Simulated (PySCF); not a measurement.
Calculation: TPSSh-D3(BJ)/def2-TZVP // PBE-D3(BJ)/def2-SVP run with PySCF. All species are isolated molecules in the gas phase. One relaxed conformer stands for a flexible species; it need not be the lowest. 

Reference species: [Zr(NH2)4] (neutral, multiplicity 1).

| Property | Value |
|---|---|
| coordination number | 4 |
| HOMO | -5.93 eV |
| mean distance from the central atom to its bonded neighbours | 2.059 Å |

After one change: the coordination number is nearly the same; the HOMO falls by 0.24 eV; the mean distance from the central atom to its bonded neighbours falls by 0.084 Å.

Q: Which change was made? The new species is one of these.
A. [Zr(OH)4]
B. [Zr(OH)2(NH2)2]
C. [Zr(OH)(NH2)3]
D. [Zr(OH)3(NH2)]

A: D, [Zr(OH)3(NH2)]
